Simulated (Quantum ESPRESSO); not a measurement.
## Rb$_{2}$LiBiF$_{6}$ (Fm-3m) under strain

```yaml
crystal:
  lattice:
    - [0.00000, 4.42662, 4.42662]
    - [4.42662, 0.00000, 4.42662]
    - [4.42662, 4.42662, 0.00000]
  atoms:
    - { symbol: Rb, position: [0.25000, 0.25000, 0.25000] }
    - { symbol: Rb, position: [0.75000, 0.75000, 0.75000] }
    - { symbol: Li, position: [0.50000, 0.50000, 0.50000] }
    - { symbol: Bi, position: [0.00000, 0.00000, 0.00000] }
    - { symbol: F, position: [0.25749, 0.25749, 0.74251] }
    - { symbol: F, position: [0.74251, 0.74251, 0.25749] }
    - { symbol: F, position: [0.74251, 0.25749, 0.25749] }
    - { symbol: F, position: [0.25749, 0.74251, 0.74251] }
    - { symbol: F, position: [0.25749, 0.74251, 0.25749] }
    - { symbol: F, position: [0.74251, 0.25749, 0.74251] }
```
The cell was made here from a computed Materials Project entry: atoms relaxed in the unchanged cell (PBE without dispersion, pw.x of a modified build of Quantum ESPRESSO, symmetry kept). The parent is Rb2LiBiF6 in Fm-3m; whether this form has been observed was not checked. Stability against distortions was not tested.

The last row's change in full: strained by +2 % along the cube axis and by -1 % across it, atoms relaxed (PBE, pw.x of Quantum ESPRESSO); the other rows go along the same path.

Method: field gradients by a PBE PAW density (pw.x of Quantum ESPRESSO, JTH datasets) with the all-electron reconstruction of Petrilli and co-workers, 22.5 Ha, k-mesh 5×5×5 through Γ. Values are those of the named site's first atom. Cores are frozen. Against all-electron runs on small test molecules, this scheme's |Vzz| missed by +6 % on Li, −6 to +4 % (−29 % in KF) on F. Rb, Bi had no test against all-electron runs. Spin–orbit coupling is left out, a limit on Bi.

| axial strain (%) | Vzz Rb (a.u.) | Vzz Li (a.u.) | Vzz Bi (a.u.) | Vzz F1 (a.u.) | Vzz F2 (a.u.) |
|---|---|---|---|---|---|
| -2 | -0.005 | -0.008 | 0.054 | 0.573 | 0.559 |
| 0 | 0.000 | 0.000 | 0.000 | 0.566 | 0.566 |
| +2 | 0.011 | 0.007 | -0.039 | 0.552 | 0.569 |

As single numbers, gradients under 0.02 a.u. lie near what cutoff and mesh leave (some 0.003 a.u. in our sweeps); these rows share cutoff and mesh counts, so their differences are steadier.
